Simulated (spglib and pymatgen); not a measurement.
Zr$_{10}$(AlSb)$_{3}$ structure problem

Space group P-62m (No. 189); a = b = 8.369 Å, c = 5.720 Å, α = β = 90.00°, γ = 120.00°

```csv
atom,site,symmetry,x,y,z
Zr,4h,3..,0.3333,0.6667,0.2571
Zr,3g,m2m,0.7500,0.7500,0.5000
Zr,3f,m2m,0.2453,0.2453,0.0000
Al,3g,m2m,0.3894,0.3894,0.5000
Sb,3f,m2m,0.0000,0.3966,0.0000
```

Q: List the strongest reflections for Co Kα radiation (λ = 1.79026 Å).

A: Simulated powder pattern, Co Kα, λ = 1.79026 Å (kinematic, ideal powder, no thermal factors, no anomalous dispersion; the 30 strongest lines at most, above 1 %, up to 2θ = 90°):

```csv
2θ (°),I/Imax (%),hkl
14.19,7.8,(1 0 -1 0)
18.01,15,(0001)
24.70,14,(1 1 -2 0)
28.60,4.8,(2 0 -2 0)
30.74,7.3,(1 1 -2 1)
34.00,7.1,(2 0 -2 1)
36.48,16,(0002)
38.14,37,(2 1 -3 0)
39.32,16,(1 0 -1 2)
42.48,100,(2 1 -3 1)
43.49,47,(3 0 -3 0)
44.56,82,(1 1 -2 2)
47.00,5.8,(2 0 -2 2)
52.88,6.1,(3 1 -4 0)
54.20,4.4,(2 2 -4 1)
56.33,13,(3 1 -4 1)
64.02,19,(2 2 -4 2)
65.95,5.7,(3 1 -4 2)
68.20,13,(3 2 -5 1)
68.94,8.5,(4 1 -5 0)
69.78,24,(2 1 -3 3)
71.58,14,(4 0 -4 2)
77.51,8.6,(0004)
80.64,5.4,(3 1 -4 3)
81.61,8.6,(4 2 -6 0)
82.68,7.3,(3 3 -6 1)
84.44,4.7,(4 2 -6 1)
87.63,15,(5 0 -5 2)
89.69,6.2,(5 1 -6 1)
89.84,7.0,(2 1 -3 4)
```

The structure is the DFT-relaxed one (GGA, GGA+U or r2SCAN) of Materials Project entry mp-1215683. Analysis: spglib and pymatgen, 0.01 Å.
